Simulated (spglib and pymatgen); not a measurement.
Tb is modelled in the cubic space group Fm-3m (No. 225), the fcc (Cu type) structure, Pearson symbol cF4. Lattice parameters: a = 5.0399 Å, b = 5.0399 Å, c = 5.0399 Å, α = 90.00°, β = 90.00°, γ = 90.00°. Tb on 4a is surrounded by 12 Tb at 3.564 Å and 6 Tb at 5.040 Å. (Neighbours: up to the widest gap in distance over summed covalent radii, below 1.35, at either atom.)

### Question
Compute the powder pattern for neutron radiation (λ = 1.5401 Å).

### Answer
Simulated powder pattern, neutron, λ = 1.5401 Å (kinematic, ideal powder, no thermal factors, coherent scattering alone; the 30 strongest lines at most, above 1 %, up to 2θ = 90°):

| 2θ (°) | I/Imax (%) | hkl |
|---|---|---|
| 30.69 | 100 | (111) |
| 35.59 | 57 | (200) |
| 51.21 | 60 | (220) |
| 60.89 | 92 | (311) |
| 63.91 | 28 | (222) |
| 75.35 | 17 | (400) |
| 83.52 | 61 | (331) |
| 86.20 | 59 | (420) |

Structure: Materials Project mp-7163, relaxed with DFT. (spglib and pymatgen; tolerance 0.01 Å.)
